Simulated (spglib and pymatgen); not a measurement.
Simulated powder pattern, Co Kα, λ = 1.79026 Å (kinematic, ideal powder, no thermal factors, no anomalous dispersion; the 14 strongest lines at most, above 1 %, up to 2θ = 90°):

| 2θ (°) | I/Imax (%) |
|---|---|
| 18.98 | 16 |
| 21.48 | 17 |
| 28.72 | 14 |
| 28.83 | 14 |
| 32.25 | 100 |
| 33.94 | 72 |
| 36.12 | 28 |
| 39.41 | 16 |
| 39.62 | 17 |
| 54.52 | 21 |
| 54.68 | 21 |
| 54.90 | 14 |
| 62.53 | 13 |
| 66.27 | 12 |

Problem. Which structure gives this pattern?
(A) Pm2(WO4)3, C2/c (No. 15), a = 7.7673 Å, b = 11.5501 Å, c = 11.5154 Å, α = γ = 90.00°, β = 109.42°
(B) WO2F, C2/c (No. 15), a = 9.9523 Å, b = 5.5059 Å, c = 5.5023 Å, α = γ = 90.00°, β = 123.51°
(C) W(OF)2, Pmc2₁ (No. 26), a = 6.5142 Å, b = 3.8813 Å, c = 7.6706 Å, α = β = γ = 90.00°
(D) ReWO6, Fm-3m (No. 225), a = b = c = 7.6653 Å, α = β = γ = 90.00°

Solution. A, Pm2(WO4)3, C2/c (No. 15), a = 7.7673 Å, b = 11.5501 Å, c = 11.5154 Å, α = γ = 90.00°, β = 109.42°

Other candidates: WO2F, DFT-relaxed, Materials Project mp-2675517; W(OF)2, DFT-relaxed, Materials Project mp-759764; ReWO6, DFT-relaxed, Materials Project mp-1404693.

Structure: Materials Project mp-1209910, relaxed with DFT. Analysis: spglib and pymatgen, 0.01 Å.
